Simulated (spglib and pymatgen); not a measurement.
## NdAl₄Ge₂Au in R-3m

```cif
data_Al12Au3Ge6Nd3
_chemical_formula_sum 'Nd3 Al12 Ge6 Au3'
_space_group_name_H-M_alt 'R-3m :H'
_space_group_IT_number 166
_space_group_name_Hall '-R 3 2"'
_cell_length_a 4.27611
_cell_length_b 4.27611
_cell_length_c 31.51708
_cell_angle_alpha 90.000
_cell_angle_beta 90.000
_cell_angle_gamma 120.000
loop_
_atom_site_label
_atom_site_type_symbol
_atom_site_symmetry_multiplicity
_atom_site_Wyckoff_symbol
_atom_site_fract_x
_atom_site_fract_y
_atom_site_fract_z
_atom_site_occupancy
Nd1 Nd 3 b 0.00000 0.00000 0.50000 1
Al1 Al 6 c 0.00000 0.00000 0.08278 1
Al2 Al 6 c 0.00000 0.00000 0.30812 1
Ge1 Ge 6 c 0.00000 0.00000 0.22445 1
Au1 Au 3 a 0.00000 0.00000 0.00000 1
```

Question: Decompose the zone-centre vibrations into irreducible representations and say which are IR or Raman active.

Answer: Point group -3m, 8 atoms in the primitive cell, 24 modes. Γ = 3A1g + 3Eg + 5A2u + 5Eu. Acoustic: A2u + Eu. IR active: 4A2u + 4Eu. Raman active: 3A1g + 3Eg. Silent: none. (Labels as in phonopy's character tables, standard setting.)

The structure is the DFT-relaxed one (GGA, GGA+U or r2SCAN) of Materials Project entry mp-12018. By spglib and pymatgen, symprec 0.01 Å.
